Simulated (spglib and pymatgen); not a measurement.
**SrLaAlO₄: one structure**

An unreduced description of a crystal follows.

```xyz
7
Lattice="3.7980 3.8932 4.1427 1.5724 -2.3660 2.5264 6.1555 2.5936 1.4582" Properties=species:S:1:pos:R:3 pbc="T T T"
Al     7.2858     3.9945     3.9860
La     4.3213     0.8632     2.8985
O     10.2409     3.0890     7.0196
O      5.9457     2.5789     3.4944
O      8.1436     2.8871     5.2754
O      2.3806     0.8267     1.2118
Sr     5.7383     2.2414     6.1677
```

**Question.** Determine the space group and list the independent atoms.

**Answer.** Tetragonal, point group 4mm, Pearson symbol tI14; the primitive cell holds 7 atoms. Sites, in one of the equivalent choices of origin:

Space group I4mm (No. 107); a = b = 3.802 Å, c = 12.573 Å, α = β = γ = 90.00°

```csv
atom,site,symmetry,x,y,z
Sr,2a,4mm,0.0000,0.0000,0.6422
La,2a,4mm,0.0000,0.0000,0.3581
Al,2a,4mm,0.0000,0.0000,0.0044
O,2a,4mm,0.0000,0.0000,0.8394
O,2a,4mm,0.0000,0.0000,0.1643
O,4b,2mm.,0.0000,0.5000,0.4958
```

Structure: Materials Project mp-1218184, relaxed with DFT. Worked out with spglib and pymatgen to 0.01 Å.
